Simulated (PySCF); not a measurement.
Gas-phase reaction: 2 ZrCl4 + O2 + 2 ZrCl4.H2O ⇌ 4 ZrCl3OH + 2 Cl2

Method: PySCF energies plus ideal-gas RRHO corrections (1 bar). † marks an energy on the PBE0/def2-TZVP geometry and frequencies; other levels use their own. MP2 freezes the core. Open shells (unrestricted): O2 (multiplicity 3); the rest are closed-shell singlets. Zr: scalar-relativistic def2 core potential, no spin-orbit coupling. Adducts (ZrCl4.H2O) have no counterpoise correction, and HF, PBE, BLYP, B3LYP and PBE0 lack dispersion. ZrCl4.H2O, ZrCl3OH: computed as isolated molecules; such fragments, hydroxides, amides, oligomers or adducts are transient or little studied in the gas. MP2 isn't extrapolated to the basis-set limit; its ΔH°(298 K) is 161.8 kJ in def2-SVP and 94.8 kJ in def2-TZVPP. The harmonic model lacks anharmonicity and excited electronic states, which grow with temperature; levels with a mode under 35 cm⁻¹ are left out. Soft modes under 120 cm⁻¹ make the harmonic entropy rough for ZrCl4, ZrCl4.H2O, ZrCl3OH.

ΔH° and ΔS° at 298 K: BLYP/def2-TZVP† 25 kJ, 152 J/K; MP2/def2-TZVPP† 95 kJ, 152 J/K; PBE/def2-TZVP† 60 kJ, 152 J/K; PBE0/def2-TZVP 78 kJ, 152 J/K.

Question: With the heat capacities included, give log10 K (1 bar) at 500, 1000, 1400, 2000, 2500 K from BLYP/def2-TZVP†, MP2/def2-TZVPP†, PBE/def2-TZVP†, PBE0/def2-TZVP.

Answer: 
```csv
T (K),BLYP/def2-TZVP†,MP2/def2-TZVPP†,PBE/def2-TZVP†,PBE0/def2-TZVP
500,5.4,-1.9,1.7,-0.2
1000,6.6,3.0,4.8,3.9
1400,7.0,4.4,5.7,5.0
2000,7.2,5.3,6.2,5.8
2500,7.2,5.8,6.5,6.1
```
